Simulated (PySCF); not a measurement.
Gas-phase reaction: 2 (CH₃)₃SiH = 2 CH₃SiH₂ + C₄H₁₀ (n-butane)

Energies from PySCF, thermal terms from the rigid-rotor harmonic-oscillator model, ideal gas at 1 bar. S°(298 K) at PBE0/def2-TZVP differs from the NASA 1993 table for C₄H₁₀ (n-butane) (-9 J/mol/K); whether the harmonic model or the table's entry is off was not settled. † marks an energy on the PBE0/def2-TZVP geometry and frequencies; other levels use their own. 6-31G* has spherical d functions here. Open shells (unrestricted): CH₃SiH₂ (multiplicity 2); the rest are closed-shell singlets. CH₃SiH₂: computed as isolated molecules; such fragments, hydroxides, amides, oligomers or adducts are transient or little studied in the gas. The harmonic model lacks anharmonicity and excited electronic states, which grow with temperature; levels with a mode under 35 cm⁻¹ are left out. Internal rotation in (CH₃)₃SiH, CH₃SiH₂, C₄H₁₀ (n-butane) is treated as a harmonic vibration of one conformer, which makes the entropy rough.

```json
[
 {"level": "BLYP/def2-TZVP†", "ΔE electronic, kJ": "418", "ΔH°(298 K), kJ": "410", "ΔS°(298 K), J/K": "174", "ΔG°(1000 K), kJ": "248"},
 {"level": "HF/6-31G*", "ΔE electronic, kJ": "344", "ΔH°(298 K), kJ": "338", "ΔS°(298 K), J/K": "174", "ΔG°(1000 K), kJ": "175"},
 {"level": "HF/def2-TZVP†", "ΔE electronic, kJ": "358", "ΔH°(298 K), kJ": "351", "ΔS°(298 K), J/K": "174", "ΔG°(1000 K), kJ": "189"},
 {"level": "PBE/def2-SVP", "ΔE electronic, kJ": "409", "ΔH°(298 K), kJ": "400", "ΔS°(298 K), J/K": "172", "ΔG°(1000 K), kJ": "240"},
 {"level": "ωB97M-V/def2-TZVP†", "ΔE electronic, kJ": "479", "ΔH°(298 K), kJ": "472", "ΔS°(298 K), J/K": "174", "ΔG°(1000 K), kJ": "310"}
]
```
ΔH° is lowest at HF/6-31G* and highest at ωB97M-V/def2-TZVP†. No reference value is set beside these.
